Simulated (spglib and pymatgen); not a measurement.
Simulated powder pattern, Co Kα, λ = 1.79026 Å (kinematic, ideal powder, no thermal factors, no anomalous dispersion; the 14 strongest lines at most, above 1 %, up to 2θ = 90°):

| 2θ (°) | I/Imax (%) |
|---|---|
| 27.08 | 21 |
| 28.03 | 28 |
| 28.86 | 42 |
| 30.57 | 75 |
| 30.63 | 100 |
| 33.38 | 53 |
| 36.93 | 20 |
| 41.24 | 73 |
| 43.50 | 24 |
| 44.14 | 31 |
| 45.89 | 46 |
| 54.08 | 33 |
| 55.18 | 22 |
| 63.40 | 21 |

Problem. Pick the candidate that matches the pattern.
(A) Gd2Ni7, R-3m, hexagonal axes (No. 166), a = b = 4.9470 Å, c = 36.0370 Å, α = β = 90.00°, γ = 120.00°
(B) Sb2S3, Pmn2₁ (No. 31), a = 3.8774 Å, b = 12.2011 Å, c = 11.2143 Å, α = β = γ = 90.00°
(C) Gd2S3, Pnma (No. 62), a = 7.3917 Å, b = 3.9380 Å, c = 15.2939 Å, α = β = γ = 90.00°
(D) GdB4, P4/mbm (No. 127), a = b = 7.1380 Å, c = 4.0450 Å, α = β = γ = 90.00°

Solution. C, Gd2S3, Pnma (No. 62), a = 7.3917 Å, b = 3.9380 Å, c = 15.2939 Å, α = β = γ = 90.00°

Other candidates: Sb2S3, DFT-relaxed, Materials Project mp-1189633; Gd2Ni7, DFT-relaxed, Materials Project mp-669713; GdB4, DFT-relaxed, Materials Project mp-1105563.

Structure: Materials Project mp-669509, relaxed with DFT. (spglib and pymatgen; tolerance 0.01 Å.)
